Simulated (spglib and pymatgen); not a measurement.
# ZnBP$_{2}$H$_{4}$NO$_{8}$ structure problem

ZnBP2H4NO8: triclinic, a = 7.5208 Å, b = 7.8319 Å, c = 7.8783 Å, α = 60.64°, β = 76.66°, γ = 64.70°.

### Question
Compute d for (1 -1 0) and (120) and their interplanar angle.

### Answer
d(1 -1 0) = 3.961 Å, d(120) = 3.395 Å, angle between normals 119.6°; both lie in the zone [001].

### Question
Compute d for (-1 1 3) and (3 -1 0) and their interplanar angle.

### Answer
d(-1 1 3) = 2.254 Å, d(3 -1 0) = 1.920 Å, angle between normals 115.3°; both lie in the zone [3 9 -2].

### Question
Compute d for (013) and (311) and their interplanar angle.

### Answer
d(013) = 2.544 Å, d(311) = 2.459 Å, angle between normals 84.0°; both lie in the zone [-2 9 -3].

The structure is the DFT-relaxed one (GGA, GGA+U or r2SCAN) of Materials Project entry mp-24657. Analysis: spglib and pymatgen, 0.01 Å.
